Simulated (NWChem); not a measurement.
Species: fluoroethylene carbonate (C₃H₃FO₃); SMILES [C@@H]1(COC(O1)=O)F

```xyz
10

O     -0.6185    -2.1962     0.2271
C     -0.1825    -1.1153     0.0369
O      1.0645    -0.7030     0.3252
C      1.2619     0.6124    -0.1461
C     -0.1549     1.0942    -0.4348
F     -0.6297     1.8319     0.6013
O     -0.8748    -0.0858    -0.5352
H      1.7411     1.2233     0.6302
H      1.8884     0.5963    -1.0518
H     -0.2791     1.6791    -1.3577
```
Atoms are numbered in this order, from 1.

Results from NWChem. The geometry was optimised at PBE0/def2-SVP. Lowest singlet excitation in solution, TDDFT at PBE0/def2-SVP with SMD, three treatments of the solvent's response.

Estimate the computed values for solvent dimethyl sulfoxide. Quantities: ground-state reaction field (eV); corrected reaction field (eV); vertical excitation model (eV).


```
Item                              Result
--------------------------------  ------
ground-state reaction field (eV)    7.34
corrected reaction field (eV)       7.32
vertical excitation model (eV)      7.34
```
